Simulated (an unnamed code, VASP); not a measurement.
## HC3 (zigzag C ribbon N=3 H edges): VASP beside the unnamed code

Wanted: the spread between two codes on one cell, functional and k mesh. Of the first pair: The structure shown is the start of the unnamed-code relaxation below; VASP solves that cell, so the two are compared at the walk's first step.

Calculated with the unnamed code; plane waves, with VASP 6.6.1 beside it; PBE.

## (1) The starting structure

The cell holds 8 atoms: 2 H and 6 C. Its edges and angles: a = 14.110 Å, b = 7.000 Å, c = 2.460 Å, α = 90.0°, β = 90.0°, γ = 90.0°. Vacuum lies along a and b. The structure's axis is c.

## (2) the unnamed code: relaxation, PBE

The unnamed code runs on its default PAW (the set named soft_2) files.

The two programs are compared at the cell with which this relaxation starts, whose forces are those of its first step.

The input, input.yaml:

```yaml
crystal:
  lattice:
    - [14.11, 0.0, 0.0]
    - [0.0, 7.0, 0.0]
    - [0.0, 0.0, 2.4595121467]
  atoms:
    - { symbol: H, position: [0.248051028, 0.5, 0.0] }
    - { symbol: C, position: [0.32388377, 0.5, 0.0], spin: 0.5 }
    - { symbol: C, position: [0.525159461, 0.5, 0.0] }
    - { symbol: C, position: [0.625797307, 0.5, 0.0] }
    - { symbol: C, position: [0.374202693, 0.5, 0.5] }
    - { symbol: C, position: [0.474840539, 0.5, 0.5] }
    - { symbol: C, position: [0.67611623, 0.5, 0.5], spin: -0.5 }
    - { symbol: H, position: [0.751948972, 0.5, 0.5] }
magnetization:
  spin_polarized: true
kpoints:
  mp_grid: { grid: [1, 1, 33] }
scf:
  occupations: { method: fermi_dirac, width: 0.05 }
hamiltonian:
  xc: pbe
relax:
  cell: { fix: [a, b, alpha, beta, gamma] }
  max_steps: 60
```

Command:

```console
> dft run input.yaml --threads 4 --pin off --max-ram 16384MiB --backend cpu --events-out ev --progress --plain --runs-dir out
```

Numbers of over 12 decimals in the logs are rounded to 6 here.

Log:

```text
Engine: dft, aarch64-unknown-linux-gnu
Pseudopotentials: kind: paw
Pseudopotential: H, paw, valence charge 1, recommended cutoff 420 eV (normal), H.paw
Pseudopotential: C, paw, valence charge 4, recommended cutoff 420 eV (normal), C.paw
Functional definition: PBE
  parameter kappa = 0.804
  parameter beta = 0.066725
  exchange = pbe_x(kappa = kappa, mu = beta*pi^2/3)
  correlation = pbe_c(beta = beta)
Crystal: 8 atoms, lattice volume = 242.926 Å³
Basis set: ecut = 420 eV, 4701 PW (Γ), exchange–correlation on 192×96×36 points (8 copies of the dense FFT grid, shifted against one another)
Bands: 22, of which v1, the nominal top of the filled ones, is band 13 counted from 1 (12 counted from 0)
Symmetry: 4 space group operations
Space group: Pmm2 (ITA 25), of the structure as read, at distance tolerance 6.2e-5 Å
Magnetic group: BNS 51.293 (UNI 391), of the structure as read, at distance tolerance 6.2e-5 Å
k-points: 17 of 33
Non-local potential: H, projectors of the file, l = 0: 2, l = 1: 1
Non-local potential: C, projectors of the file, l = 0: 2, l = 1: 2, l = 2: 1
PAW form: soft (Blöchl's): semilocal exchange-correlation on the pseudo side does not see the compensation charge
PAW one-centre angular grid: H, 110 points (default); XC on 64 Gauss nodes
PAW one-centre angular grid: C, 110 points (default); XC on 64 Gauss nodes
Initial density: superposition of atomic densities (neutral atoms: chi_scale 0, normalization atom)
Starting moments: Σ|m| = 1 μB on 2 of 8 sites
Starting magnetic order: antiferromagnet; an inversion exchanges its spin sublattices: spin-degenerate at every k-point
Initial wavefunctions: pseudopotential atomic-orbital guess
Functional: x = pbe(κ = 0.804, μ = 0.219515), c = pbe(β = 0.066725)
SCF iter   1: F=—  HF=-1541.562464 eV  |F-HF|=—  |Δ(HF+E_count)|=         —  Δρ=3.49e-2 (↑3.49e-2 ↓3.49e-2)  dr2=1.18e1  dr2_m=6.86e-2  M=-0.000 μB ∫|m|=0.592 μB  β_m=0.30  ethr=3.10e-3  ⟨swp⟩=6.5  Hψ=4262  notcnv=0  defer=19
preconditioner: auto → Resta (q_TF=auto, 1.880 Å⁻¹)  ε∞=1.5  [insulator: Δε(μ)=0.502 eV  Ē_g=16.142 eV  σ=0.050 eV  W_gap=0.99  n_scr=28 (ndim 8)  ℏωp=12.0 eV  f_vac=0.599  D(μ)=0.06/eV (n_scr^D=0)  ε∞_Penn≈1.5  vacuum switching on, ρ_ref=1.9e-2 e/Å³]
spin=Collinear: Resta preconditioning applied to the charge; magnetization (m = ρ↑ − ρ↓) channel mixes plain (no charge-response kernel on spin).
SCF iter   2: F=—  HF=-1538.527234 eV  |F-HF|=—  |Δ(HF+E_count)|=    3.04e0  Δρ=2.21e-2 (↑2.21e-2 ↓2.21e-2)  dr2=4.26e0  dr2_m=3.66e-2  M=-0.000 μB ∫|m|=0.596 μB  β_m=0.30  ethr=3.10e-3  ⟨swp⟩=3.0  Hψ=1768  notcnv=0  defer=110
SCF iter   3: F=—  HF=-1536.975069 eV  |F-HF|=—  |Δ(HF+E_count)|=    1.55e0  Δρ=6.26e-3 (↑6.26e-3 ↓6.26e-3)  dr2=1.63e-1  dr2_m=2.04e-2  M=0.000 μB ∫|m|=0.591 μB  β_m=0.30  ethr=3.10e-3  ⟨swp⟩=3.8  Hψ=2062  notcnv=0  defer=136
SCF iter   4: F=—  HF=-1536.946727 eV  |F-HF|=—  |Δ(HF+E_count)|=   2.83e-2  Δρ=2.69e-3 (↑2.69e-3 ↓2.69e-3)  dr2=1.74e-2  dr2_m=1.08e-2  M=-0.000 μB ∫|m|=0.601 μB  β_m=0.30  ethr=6.26e-4  ⟨swp⟩=2.6  Hψ=1331  notcnv=0  defer=138
SCF iter   5: F=—  HF=-1536.950020 eV  |F-HF|=—  |Δ(HF+E_count)|=   3.29e-3  Δρ=1.78e-3 (↑1.78e-3 ↓1.78e-3)  dr2=2.21e-3  dr2_m=5.97e-3  M=0.000 μB ∫|m|=0.609 μB  β_m=0.30  ethr=6.69e-5  ⟨swp⟩=2.8  Hψ=1280  notcnv=0  defer=138
SCF iter   6: F=—  HF=-1536.953240 eV  |F-HF|=—  |Δ(HF+E_count)|=   3.22e-3  Δρ=1.26e-3 (↑1.26e-3 ↓1.26e-3)  dr2=5.29e-4  dr2_m=3.34e-3  M=-0.000 μB ∫|m|=0.617 μB  β_m=0.30  ethr=8.50e-6  ⟨swp⟩=2.6  Hψ=1118  notcnv=0  defer=138
Mixer restart at iter 6: flushing history
spin-set hold released at iteration 6 (site moments contracting): the magnetisation degrees of freedom join the quasi-Newton model from the next iteration; the mixer history was flushed
SCF iter   7: F=—  HF=-1536.954994 eV  |F-HF|=—  |Δ(HF+E_count)|=   1.75e-3  Δρ=9.48e-4 (↑9.48e-4 ↓9.48e-4)  dr2=2.35e-4  dr2_m=1.89e-3  M=0.000 μB ∫|m|=0.625 μB  β_m=0.65  ethr=2.03e-6  ⟨swp⟩=2.5  Hψ=1045  notcnv=0  defer=138
SCF iter   8: F=—  HF=-1536.957662 eV  |F-HF|=—  |Δ(HF+E_count)|=   2.67e-3  Δρ=2.30e-4 (↑2.30e-4 ↓1.66e-4)  dr2=9.55e-5  dr2_m=8.19e-5  M=-0.000 μB ∫|m|=0.657 μB  β_m=0.74  ethr=9.03e-7  ⟨swp⟩=3.3  Hψ=1420  notcnv=0  defer=138
SCF iter   9: F=—  HF=-1536.957849 eV  |F-HF|=—  |Δ(HF+E_count)|=   1.87e-4  Δρ=2.02e-4 (↑8.62e-5 ↓2.02e-4)  dr2=2.74e-4  dr2_m=3.60e-5  M=0.000 μB ∫|m|=0.666 μB  β_m=0.74  ethr=3.67e-7  ⟨swp⟩=2.4  Hψ=1215  notcnv=0  defer=138
[...]
preconditioner: auto → Resta (q_TF=auto, 1.880 Å⁻¹)  ε∞=1.8  [insulator: Δε(μ)=0.550 eV  Ē_g=14.005 eV  σ=0.050 eV  W_gap=0.99  n_scr=28 (ndim 8)  ℏωp=12.1 eV  f_vac=0.661  D(μ)=0.04/eV (n_scr^D=0)  ε∞_Penn≈1.8  vacuum switching on, ρ_ref=1.4e-2 e/Å³]
spin=Collinear: Resta preconditioning applied to the charge; magnetization (m = ρ↑ − ρ↓) channel mixes plain (no charge-response kernel on spin).
[...]
SCF iter   7: F=-1537.022907 eV  HF=-1537.022907 eV  |F-HF|=8.62e-11  |Δ(HF+E_count)|=  4.61e-10  Δρ=2.50e-7 (↑2.50e-7 ↓2.06e-7)  dr2=4.43e-11  dr2_m=1.09e-10  M=0.000 μB ∫|m|=0.644 μB  ethr=3.13e-12  ⟨swp⟩=1.5  Hψ=2136  notcnv=0
[...]
eigensolver tolerance schedule: the retry pair's looser diagonalisation over-reported the residual by 2317.41 of it (diagonalisation noise at 0.23 of the residual, at the tolerance the schedule requests for it); recorded, not acted on — ethr = c·dr2/N_el stays at c = 1.0e-1
preconditioner: auto → Resta (q_TF=auto, 1.880 Å⁻¹)  ε∞=1.8  [insulator: Δε(μ)=0.550 eV  Ē_g=14.009 eV  σ=0.050 eV  W_gap=0.99  n_scr=28 (ndim 8)  ℏωp=12.1 eV  f_vac=0.661  D(μ)=0.04/eV (n_scr^D=0)  ε∞_Penn≈1.8  vacuum switching on, ρ_ref=1.4e-2 e/Å³]
spin=Collinear: Resta preconditioning applied to the charge; magnetization (m = ρ↑ − ρ↓) channel mixes plain (no charge-response kernel on spin).
SCF iter   2: F=—  HF=-1537.023004 eV  |F-HF|=—  |Δ(HF+E_count)|=   1.26e-4  Δρ=7.00e-6 (↑7.00e-6 ↓7.00e-6)  dr2=1.20e-8  dr2_m=9.01e-11  M=0.000 μB ∫|m|=0.644 μB  β_m=0.58  ethr=1.07e-10  ⟨swp⟩=2.9  Hψ=1350  notcnv=0
SCF iter   3: F=—  HF=-1537.023112 eV  |F-HF|=—  |Δ(HF+E_count)|=   1.07e-4  Δρ=8.51e-7 (↑8.51e-7 ↓8.47e-7)  dr2=8.94e-10  dr2_m=2.57e-11  M=-0.000 μB ∫|m|=0.644 μB  β_m=0.73  ethr=4.62e-11  ⟨swp⟩=2.8  Hψ=1549  notcnv=0
SCF iter   4: F=—  HF=-1537.023116 eV  |F-HF|=—  |Δ(HF+E_count)|=   4.92e-6  Δρ=2.12e-7 (↑1.75e-7 ↓2.12e-7)  dr2=4.26e-10  dr2_m=9.65e-12  M=-0.000 μB ∫|m|=0.644 μB  β_m=0.70  ethr=3.44e-12  ⟨swp⟩=2.9  Hψ=1411  notcnv=0
SCF iter   5: F=—  HF=-1537.023117 eV  |F-HF|=—  |Δ(HF+E_count)|=   1.06e-7  Δρ=1.48e-7 (↑1.48e-7 ↓8.56e-8)  dr2=3.63e-10  dr2_m=5.46e-12  M=0.000 μB ∫|m|=0.644 μB  β_m=0.56  ethr=1.64e-12  ⟨swp⟩=2.9  Hψ=1244  notcnv=0
iter 6 met the thresholds in force, and the SCF goes on: an eigenvalue changes by 0.07 meV, over its tolerance of 0.05 meV (output.eigenvalues, Limitations)
SCF iter   6: F=-1537.023117 eV  HF=-1537.023117 eV  |F-HF|=2.96e-9  |Δ(HF+E_count)|=   1.28e-8  Δρ=5.94e-8 (↑5.94e-8 ↓5.68e-8)  dr2=3.53e-11  dr2_m=3.29e-12  M=-0.000 μB ∫|m|=0.644 μB  β_m=0.52  ethr=1.00e-12  ⟨swp⟩=2.9  Hψ=2593  notcnv=0
SCF iter   7: F=-1537.023117 eV  HF=-1537.023117 eV  |F-HF|=8.16e-11  |Δ(HF+E_count)|=   2.92e-9  Δρ=3.56e-8 (↑3.56e-8 ↓2.93e-8)  dr2=1.87e-12  dr2_m=2.16e-12  M=-0.000 μB ∫|m|=0.644 μB  ethr=1.00e-12  ⟨swp⟩=2.8  Hψ=2461  notcnv=0
SCF 6 converged in 7 iterations: F = -1537.023117 eV  dr2 = 1.87e-12
relax step   6: F+E_penalty+E_count = -1537.02311660 eV  Δ(F+E_penalty+E_count) = -2.099e-4 eV  max|allowed force component| = 3.445e-4 eV/Å  Δτ_max = 0.0000 Å  P = +0.030 GPa  Ω = 243.221 Å³  fix = [a, b, alpha, beta, gamma]  reactions: a +0.001, b +0.096 GPa  stress off target by 7.27e-3 GPa on what of the cell is left free  SCF on the basis re-selected at this cell (its energy is not comparable with the rows above)  (7 SCF iters)
basis re-selected at this cell: Δ(F+E_penalty+E_count) = -2.099e-4 eV, ΔP = -0.000 GPa vs the last step (what re-selecting the basis moved, of the pressure what is left beyond the Pulay correction that the steps carried, after the strain that the cell walked since its last selection, with what the two solves' SCF thresholds leave and, on support functions, any second-order correction that the steps lacked; it is no m [...]
SCF converged after 7 iterations
an eigenvalue changed by more than its tolerance at an iteration that met the thresholds in force, so the SCF went on 1 time: the last check found none over its tolerance
Magnetization: -0.0000 μB (13.0000 up, 13.0000 down)
Absolute magnetization: 0.6440 μB (∫|ρ↑−ρ↓|, with the PAW one-centre terms)
Spin contamination: 0.1875 ħ² per cell (⟨S²⟩ above its minimum at these occupations)
Per-site moments (μB) at R_I (Å): [(-0.00184644, 0.450544), (0.048096, 0.450544), (-0.026574, 0.584731), (0.022845, 0.580250), (-0.022845, 0.580250), (0.026574, 0.584731), (-0.048096, 0.450545), (0.00184644, 0.450545)]
Free energy (F): -1537.023117 eV
Harris-Foulkes:  -1537.023117 eV  (|F-HF|=8.16e-11)
Internal energy: -1537.022476 eV  (E = F + TS)
E sigma→0 (E₀):  -1537.022796 eV
Entropy (-TS):   -0.000641 eV (-0.080 meV/atom)
Fermi energy:    -1.423471 eV
--- Per-component energies (eV) ---
  E_band       = -263.040529
  E_kinetic    = 570.679574
  E_local      = -4778.166859  (includes V_loc(G=0)·N_el)
  E_nonlocal   = 167.372145
  E_hartree    = 2098.754100
  E_xc         = -305.014449
  E_vxc        = -378.315615  (∫ρ·V_xc dr)
  E_paw        = -597.110983  (= ΣΔE_a)
  E_vpaw       = -42.115325  (= ΣTr[D̂ρ^β])
  E_aug_tail   = -0.002695  (compensation charges beyond the density's cutoff)
  E_ewald      = 1306.466690
  E_smearing   = -0.000641  (= −TS)
  E_closure    = 0.000000  (closes the sum)
  Σ components = -1537.023117   (vs F -1537.023117, Δ=0.00e0)
--- Forces (eV/Å), atoms counted from 1 ---
  atom   1  H     -0.00034451    -0.00000000     0.00000000
  atom   2  C     -0.00001811     0.00000000     0.00000000
  atom   3  C      0.00030960     0.00000000    -0.00000000
  atom   4  C      0.00024237    -0.00000000    -0.00000000
  atom   5  C     -0.00023325     0.00000000     0.00000000
  atom   6  C     -0.00029527    -0.00000000     0.00000000
  atom   7  C      0.00002117     0.00000000    -0.00000000
  atom   8  H      0.00031834    -0.00000000    -0.00000000
  max |Σ_I F_I| component: 3.37e-7 eV/Å
--- Stress (GPa, compression-positive) ---
        0.000753      -0.000000       0.000000
       -0.000000       0.096299      -0.000000
        0.000000      -0.000000      -0.007273
  P = ⅓ Tr σ = 0.0299 GPa (0.299 kbar)
--- Relaxed structure (5 steps of the walk, 5 accepted, 1 SCFs on fresh bases) ---
  F+E_penalty+E_count = -1537.02311660 eV   max|allowed force component| = 3.445e-4 eV/Å   (the final SCF, on the basis selected at the relaxed cell)
  cell:  # Å, volume = 243.2213 Å³
    - [14.11, 0.0, 0.0]
    - [0.0, 7.0, 0.0]
    - [0.0, 0.0, 2.462502]
  atoms:
    - { symbol: H, position: [0.246839, 0.500000, 0.0] }
    - { symbol: C, position: [0.324247, 0.500000, 0.0] }
    - { symbol: C, position: [0.524891, 0.500000, 0.0] }
    - { symbol: C, position: [0.627543, 0.500000, 0.0] }
    - { symbol: C, position: [0.372457, 0.500000, 0.5] }
    - { symbol: C, position: [0.475109, 0.500000, 0.5] }
    - { symbol: C, position: [0.675753, 0.500000, 0.5] }
    - { symbol: H, position: [0.753161, 0.500000, 0.5] }
```

The job ended after 37 s (4 threads of Arm Neoverse V1, shared host; peak memory 0.57 GiB).

The column dr2 measures how far the density is from self-consistency, as an energy; F and HF (Harris–Foulkes) agree once it is small.

(Continued in part 2 of 2.)

[Lines on the potential files, build, host, timing and source positions are cut from VASP's logs without a mark.]

[Logs are printed without paths, hosts, clocks, repeated set-up lines and the standing remarks that a program may print on its own settings, such as how far it seeks lower states.]

[Hosts, paths, dates, database ids (printed as entryN), source tags and the programs' standing remarks are cut or masked in the printed files.]

[VASP runs that did not converge can be left out without a line of their own.]
